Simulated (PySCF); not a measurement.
PySCF input for C₃H₇BO₂, SMILES COB1CCO1, B3LYP-D3(BJ)/def2-SVP. Geometry optimised at B3LYP-D3(BJ)/def2-SVP. This is a generated structure with no PubChem entry under its InChIKey; it may be hypothetical. One conformer was computed; it need not be the lowest.

```python
import numpy as np
from pyscf import gto, scf, dft, df
from pyscf.hessian import thermo

mol = gto.M(
    atom='''
    C     2.37519211    0.01245265   -0.13799443
    O     1.24040081    0.09254713    0.69735618
    B    -0.01304731    0.02410819    0.21690918
    C    -0.76167063   -0.14218174   -1.18308853
    C    -1.97037391   -0.04810523   -0.22440012
    O    -1.15577817    0.09653479    0.97649979
    H     3.00115619   -0.84018823    0.17117356
    H     2.10073484   -0.11697953   -1.19861749
    H     2.97299834    0.93286502   -0.03801038
    H    -0.65620309   -1.10254621   -1.70869983
    H    -0.67663220    0.67936364   -1.90939485
    H    -2.61659121    0.83404710   -0.36011352
    H    -2.59609299   -0.95275229   -0.15883252
    ''',
    basis='def2-SVP',
    charge=0,
    spin=0,
    max_memory=1600,
    verbose=3,
)
mf = dft.RKS(mol, xc='b3lyp').density_fit(auxbasis='def2-universal-jkfit')
mf.disp = 'd3bj'
mf.grids.level = 3
mf.conv_tol = 1e-11
mf.max_cycle = 100
mf.kernel()

# [left out here: the lines that compute and print the analytic Hessian (its translational invariance restored by hand, since the grid's response is missing), thermochemistry and intensities]
```

Output:

```
converged SCF energy = -293.694583503782

WARN: DFTD3 does not support analytical Hessian, using finite difference


WARN: Mole.unit (angstrom) is changed to Bohr

Mode                                 0                   1                   2
Irrep
Freq [cm^-1]                       78.2919            123.0079            188.3316
Reduced mass [au]                   1.0886              2.2306              3.3112
Force const [Dyne/A]                0.0039              0.0199              0.0692
Char temp [K]                     112.6447            176.9810            270.9672
Normal mode                   x     y     z       x     y     z       x     y     z
       0   C                -0.00  0.03 -0.00    0.00 -0.12  0.01    0.00 -0.04  0.00
       1   O                 0.00 -0.05  0.01   -0.00  0.09 -0.01   -0.00  0.14 -0.02
       2   B                 0.00 -0.02  0.00   -0.00  0.08 -0.01    0.00 -0.04  0.00
       3   C                -0.00  0.01 -0.00   -0.00  0.09 -0.01    0.00 -0.03  0.00
       4   C                -0.00  0.03 -0.00    0.00 -0.10  0.01   -0.00  0.09 -0.01
       5   O                 0.00 -0.01  0.00    0.00 -0.01  0.00    0.00 -0.14  0.02
       6   H                 0.30  0.37  0.32   -0.04 -0.09  0.18   -0.07 -0.06  0.09
       7   H                 0.01 -0.49  0.06    0.00 -0.31  0.04    0.00 -0.12  0.01
       8   H                -0.31  0.28 -0.40    0.05 -0.13 -0.16    0.07 -0.07 -0.08
       9   H                -0.02  0.02 -0.01    0.09  0.16 -0.11   -0.07 -0.08  0.09
      10   H                 0.02  0.02  0.01   -0.09  0.18  0.08    0.08 -0.09 -0.07
      11   H                 0.03  0.06  0.01   -0.14 -0.20  0.05    0.17  0.23  0.04
      12   H                -0.03  0.05 -0.02    0.14 -0.20 -0.00   -0.18  0.21 -0.09
Mode                                 3                   4                   5
Irrep
Freq [cm^-1]                      192.4647            411.8931            459.1946
Reduced mass [au]                   2.9780              1.9801              5.0578
Force const [Dyne/A]                0.0650              0.1979              0.6284
Char temp [K]                     276.9139            592.6224            660.6787
Normal mode                   x     y     z       x     y     z       x     y     z
       0   C                -0.11 -0.01 -0.11   -0.00  0.01 -0.00    0.11 -0.00 -0.03
       1   O                 0.01  0.01  0.07   -0.00  0.06 -0.01    0.03 -0.01 -0.11
       2   B                 0.00  0.01  0.08    0.00 -0.20  0.02   -0.05  0.01  0.08
       3   C                 0.11  0.01  0.04    0.00 -0.03  0.00    0.04  0.01  0.08
       4   C                 0.04 -0.01 -0.05   -0.00  0.00 -0.00   -0.04 -0.00 -0.04
       5   O                -0.04  0.00  0.01   -0.00  0.06 -0.01   -0.12  0.00  0.04
       6   H                -0.08 -0.03 -0.22   -0.02 -0.00  0.01    0.09  0.01  0.05
       7   H                -0.29 -0.01 -0.07   -0.00  0.00  0.00    0.22 -0.00 -0.06
       8   H                -0.08 -0.02 -0.21    0.02 -0.00 -0.01    0.09  0.00  0.05
       9   H                 0.16  0.01  0.04   -0.18  0.18 -0.40    0.12  0.01  0.09
      10   H                 0.16  0.01  0.04    0.17  0.27  0.35    0.12  0.01  0.09
      11   H                 0.05 -0.01 -0.10   -0.03 -0.02 -0.01   -0.03 -0.01 -0.09
      12   H                 0.05 -0.01 -0.10    0.03 -0.02  0.02   -0.03 -0.01 -0.09
Mode                                 6                   7                   8
Irrep
Freq [cm^-1]                      589.1182            780.3668            835.0373
Reduced mass [au]                   5.6671              1.3037              3.7861
Force const [Dyne/A]                1.1588              0.4678              1.5555
Char temp [K]                     847.6099           1122.7741           1201.4328
Normal mode                   x     y     z       x     y     z       x     y     z
       0   C                -0.07  0.00  0.04    0.00  0.00 -0.00    0.03 -0.00 -0.01
       1   O                -0.11 -0.01 -0.11   -0.00  0.02 -0.00    0.01  0.00  0.02
       2   B                -0.06 -0.01 -0.04    0.00 -0.11  0.01   -0.04  0.01  0.07
       3   C                 0.09  0.00 -0.00   -0.00  0.08 -0.01   -0.06 -0.02 -0.13
       4   C                 0.09  0.00  0.03   -0.00  0.04 -0.00    0.11 -0.01 -0.07
       5   O                 0.05  0.01  0.07   -0.00  0.01 -0.00   -0.03  0.01  0.13
       6   H                -0.10  0.02  0.12   -0.00 -0.00  0.01    0.03 -0.00 -0.01
       7   H                 0.08  0.00 -0.01    0.00 -0.00  0.00   -0.00 -0.00 -0.00
       8   H                -0.09  0.01  0.12    0.00 -0.00 -0.01    0.03 -0.00 -0.01
       9   H                 0.14 -0.01  0.03   -0.20 -0.15  0.36   -0.23 -0.02 -0.16
      10   H                 0.14  0.02  0.03    0.21 -0.22 -0.32   -0.23 -0.02 -0.16
      11   H                 0.10  0.01  0.02   -0.34 -0.19  0.18    0.12 -0.01 -0.08
[...]
       1   O                 0.04  0.00  0.02   -0.00  0.01 -0.00    0.00 -0.00 -0.01
       2   B                -0.11 -0.00 -0.01    0.00  0.00  0.00   -0.02 -0.00 -0.01
       3   C                 0.00  0.00  0.03    0.00 -0.00 -0.00    0.00  0.00  0.01
       4   C                -0.02  0.00  0.02    0.00  0.00 -0.00   -0.01 -0.00 -0.00
       5   O                 0.02 -0.00 -0.02    0.00 -0.00 -0.00    0.00 -0.00 -0.00
       6   H                 0.29  0.14 -0.26    0.05 -0.11 -0.47    0.35  0.37  0.30
       7   H                 0.42 -0.01 -0.10    0.01 -0.69  0.08   -0.47  0.00  0.09
       8   H                 0.29 -0.19 -0.22   -0.05  0.01  0.48    0.36 -0.28  0.38
       9   H                 0.01  0.09 -0.13    0.01 -0.00  0.00    0.00  0.01 -0.01
      10   H                 0.01 -0.12 -0.11   -0.01 -0.00 -0.00    0.00 -0.01 -0.01
      11   H                 0.20  0.14 -0.05   -0.00 -0.00  0.00    0.07  0.05  0.01
      12   H                 0.20 -0.14 -0.02    0.00  0.00 -0.00    0.07 -0.05  0.02
Mode                                24                  25                  26
Irrep
Freq [cm^-1]                     1494.9973           1574.7008           3015.3606
Reduced mass [au]                   1.1154              3.2217              1.0316
Force const [Dyne/A]                1.4688              4.7069              5.5264
Char temp [K]                    2150.9682           2265.6438           4338.4326
Normal mode                   x     y     z       x     y     z       x     y     z
       0   C                 0.03 -0.00 -0.01   -0.01  0.00  0.01    0.03 -0.00 -0.03
       1   O                 0.03  0.00  0.00   -0.11 -0.00 -0.02    0.00 -0.00 -0.00
       2   B                -0.02 -0.00 -0.02    0.21  0.01  0.04   -0.00 -0.00 -0.00
       3   C                 0.01 -0.00 -0.00   -0.01 -0.00 -0.03    0.00  0.00  0.00
       4   C                -0.07 -0.00 -0.01   -0.04 -0.00 -0.02    0.00  0.00 -0.00
       5   O                -0.01 -0.00 -0.00   -0.04  0.00  0.02    0.00  0.00 -0.00
       6   H                -0.22 -0.13  0.12    0.18  0.08 -0.16   -0.29  0.40 -0.15
       7   H                -0.13  0.00  0.03    0.14 -0.00 -0.02    0.17  0.08  0.62
       8   H                -0.23  0.15  0.08    0.18 -0.11 -0.14   -0.28 -0.44 -0.06
       9   H                -0.02 -0.03  0.05    0.00 -0.07  0.08    0.00 -0.00 -0.00
      10   H                -0.02  0.04  0.04    0.00  0.08  0.06    0.00  0.00 -0.00
      11   H                 0.46  0.37  0.05    0.13  0.13  0.05   -0.01  0.02 -0.00
      12   H                 0.47 -0.34  0.13    0.14 -0.12  0.08   -0.01 -0.02  0.00
Mode                                27                  28                  29
Irrep
Freq [cm^-1]                     3045.0813           3076.5743           3101.5811
Reduced mass [au]                   1.0568              1.0619              1.1064
Force const [Dyne/A]                5.7737              5.9219              6.2710
Char temp [K]                    4381.1940           4426.5054           4462.4846
Normal mode                   x     y     z       x     y     z       x     y     z
       0   C                -0.00  0.00  0.00   -0.00 -0.00 -0.00   -0.05 -0.01 -0.07
       1   O                 0.00  0.00  0.00    0.00  0.00  0.00   -0.00  0.00  0.00
       2   B                -0.00  0.00  0.00   -0.00 -0.00 -0.00    0.00 -0.00  0.00
       3   C                -0.00 -0.00 -0.01   -0.01  0.01  0.07    0.00 -0.00 -0.00
       4   C                 0.06  0.00  0.00    0.01 -0.00 -0.00    0.00  0.00  0.00
       5   O                 0.00  0.00  0.00    0.00 -0.00 -0.00   -0.00  0.00  0.00
       6   H                 0.01 -0.01  0.00    0.01 -0.01  0.00    0.22 -0.33  0.11
       7   H                -0.01 -0.00 -0.02    0.00  0.00  0.01    0.19  0.08  0.67
       8   H                 0.01  0.01  0.00    0.01  0.01  0.00    0.25  0.41  0.04
       9   H                -0.01  0.06  0.03    0.06 -0.60 -0.31   -0.00  0.02  0.01
      10   H                -0.00 -0.05  0.05    0.05  0.52 -0.44   -0.00 -0.01  0.01
      11   H                -0.38  0.56 -0.08   -0.04  0.06 -0.01   -0.00  0.00 -0.00
      12   H                -0.37 -0.57  0.04   -0.04 -0.06  0.01   -0.00 -0.00  0.00
Mode                                30                  31                  32
Irrep
Freq [cm^-1]                     3104.7338           3105.9466           3134.8998
Reduced mass [au]                   1.1152              1.1075              1.1072
Force const [Dyne/A]                6.3336              6.2946              6.4112
Char temp [K]                    4467.0207           4468.7656           4510.4228
Normal mode                   x     y     z       x     y     z       x     y     z
       0   C                -0.00  0.00 -0.00    0.00 -0.09  0.01    0.00 -0.00  0.00
       1   O                -0.00  0.00  0.00   -0.00  0.00 -0.00    0.00 -0.00  0.00
       2   B                 0.00 -0.00  0.00   -0.00 -0.00  0.00    0.00 -0.00  0.00
       3   C                -0.00  0.02 -0.00   -0.00  0.00 -0.00    0.00 -0.09  0.01
       4   C                 0.00 -0.09  0.01    0.00 -0.00  0.00    0.00 -0.02  0.00
       5   O                -0.00  0.00 -0.00    0.00  0.00 -0.00   -0.00  0.00 -0.00
       6   H                 0.02 -0.02  0.01   -0.39  0.53 -0.21   -0.00  0.00 -0.00
       7   H                 0.00  0.00  0.00   -0.01 -0.02 -0.03   -0.00 -0.00  0.00
       8   H                -0.01 -0.02 -0.00    0.35  0.54  0.07    0.00  0.00  0.00
       9   H                 0.01 -0.14 -0.07    0.00 -0.01 -0.00   -0.06  0.56  0.32
      10   H                -0.01 -0.12  0.10   -0.00 -0.01  0.01    0.05  0.48 -0.44
      11   H                -0.38  0.52 -0.07   -0.02  0.02 -0.00   -0.09  0.13 -0.02
      12   H                 0.36  0.53 -0.04    0.01  0.02 -0.00    0.09  0.13 -0.01
temperature 298.1500 [K]
pressure 101325.00 [Pa]
Rotational constants [GHz] 9.37448 2.40793 1.98908
Symmetry number 1
Zero-point energy (ZPE) 0.10597 [Eh]   278217.578 [J/mol]
                           tot       elec      trans        rot        vib
Entropy [J/mol/K]       336.417      0.000    164.284    110.346     61.787
Cv [J/mol/K]             92.805      0.000     12.472     12.472     67.862
Cp [J/mol/K]            101.120      0.000     20.786     12.472     67.862
Internal energy [J/mol]                      3718.434   3718.434 288199.518
Internal energy [Eh]   -293.58198  -293.69458
Enthalpy [J/mol]                             6197.391   3718.434 288199.518
Enthalpy [Eh]          -293.58104
Gibbs free energy [J/mol]                  -42783.918 -29181.311 269777.820
Gibbs free energy [Eh] -293.61924
mode   freq/cm-1   IR/(km/mol)
   1       78.29         0.889
   2      123.01         2.472
   3      188.33         0.022
   4      192.46         1.823
   5      411.89         5.829
   6      459.19        11.120
   7      589.12         0.269
   8      780.37         8.426
   9      835.04         2.245
  10      937.04        13.351
  11      958.55        19.851
  12      980.71        74.017
  13     1078.55        85.002
  14     1135.31        42.556
  15     1166.62        25.289
  16     1169.86         0.301
  17     1186.49         0.415
  18     1193.41         0.123
  19     1222.14        19.276
  20     1362.07        52.356
  21     1415.13        65.429
  22     1446.21       251.354
  23     1470.60         2.139
  24     1480.09         1.490
  25     1495.00        13.441
  26     1574.70       471.995
  27     3015.36        57.486
  28     3045.08        59.856
  29     3076.57         5.519
  30     3101.58        33.018
  31     3104.73        20.421
  32     3105.95        27.744
  33     3134.90        14.690
max |gradient| / (hartree/bohr): 0.0001163767239522493
APT charges: [ 0.5689 -0.9759  1.2074 -0.2428  0.4552 -0.818  -0.0384 -0.0333 -0.0387
  0.0156  0.0156 -0.0579 -0.0579]
```

The calculation finished and met its thresholds.
